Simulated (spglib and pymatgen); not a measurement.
```cif
data_Dy4Tc8
_chemical_formula_sum 'Dy4 Tc8'
_space_group_name_H-M_alt 'P63/mmc'
_space_group_IT_number 194
_space_group_name_Hall '-P 6c 2c'
_cell_length_a 5.34242
_cell_length_b 5.34242
_cell_length_c 8.84465
_cell_angle_alpha 90.000
_cell_angle_beta 90.000
_cell_angle_gamma 120.000
loop_
_atom_site_label
_atom_site_type_symbol
_atom_site_symmetry_multiplicity
_atom_site_Wyckoff_symbol
_atom_site_fract_x
_atom_site_fract_y
_atom_site_fract_z
_atom_site_occupancy
Dy1 Dy 4 f 0.33333 0.66667 0.06273 1
Tc1 Tc 2 a 0.00000 0.00000 0.00000 1
Tc2 Tc 6 h 0.34288 0.17144 0.25000 1
```

Problem. Do the factor-group analysis of the Γ-point phonons.

Solution. Point group 6/mmm, 12 atoms in the primitive cell, 36 modes. Γ = 2A1g + A2g + 2B1g + 2E1g + 3E2g + 3A2u + B1u + 3B2u + 4E1u + 3E2u. Acoustic: A2u + E1u. IR active: 2A2u + 3E1u. Raman active: 2A1g + 2E1g + 3E2g. Silent: A2g + 2B1g + B1u + 3B2u + 3E2u. (Labels as in phonopy's character tables, standard setting.)

Structure: Materials Project mp-1102084, relaxed with DFT. Worked out with spglib and pymatgen to 0.01 Å.
